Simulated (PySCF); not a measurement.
Gas-phase reaction: 3 BH₃ + 2 C₃H₆ (propylene) → 3 BH₂ + 3 C₂H₅

Computed with PySCF and rigid-rotor harmonic-oscillator thermochemistry at 1 bar. The comparison is the NASA 1993 polynomial table, which mixes measured and estimated data. After a fit of one offset per element over all species, the range-separated, M06-2X, PBE0/def2-QZVP and CCSD(T)/def2-TZVPP enthalpies, where run, lie to one side of the table for BH₂ (+121 kJ/mol): a fault of the table's entry, another state or a shared error of the levels is possible; this was not checked at source. S°(298 K) at PBE0/def2-TZVP differs from the NASA 1993 table for BH₂ (+14 J/mol/K), C₂H₅ (+9 J/mol/K); whether the harmonic model or the table's entry is off was not settled. † marks an energy on the PBE0/def2-TZVP geometry and frequencies; other levels use their own. 6-31G* has spherical d functions here. Open shells (unrestricted): BH₂ (multiplicity 2), C₂H₅ (multiplicity 2); the rest are closed-shell singlets. B3LYP is the form with VWN-RPA correlation. For this reaction the table lies outside the span of B3LYP, CCSD(T), M06-2X, MP2, PBE0, r2SCAN, ωB97M-V, ωB97X-V in their largest bases here; which side is off was not settled. The harmonic model lacks anharmonicity and excited electronic states, which grow with temperature; levels with a mode under 35 cm⁻¹ are left out. Internal rotation in C₃H₆ (propylene), C₂H₅ is treated as a harmonic vibration of one conformer, which makes the entropy rough. The table's entry may be an old estimate for BH₃, BH₂, C₂H₅ (not checked at source).

log10 K (1 bar standard state):

```csv
T (K),table,B3LYP/6-31G*,B3LYP/def2-TZVP†,BLYP/def2-TZVP†,HF/def2-TZVP†
500,-52.8,-86.2,-84.8,-85.1,-57.2
600,-42.3,-69.5,-68.3,-68.6,-45.3
1000,-21.2,-36.0,-35.2,-35.4,-21.4
1800,-7.0,-13.7,-13.3,-13.3,-5.6
2500,-2.0,-6.0,-5.7,-5.7,-0.1
```
Ten kJ in ΔG° is worth 1.04 decades in K at 500 K and 0.21 at 2500 K.
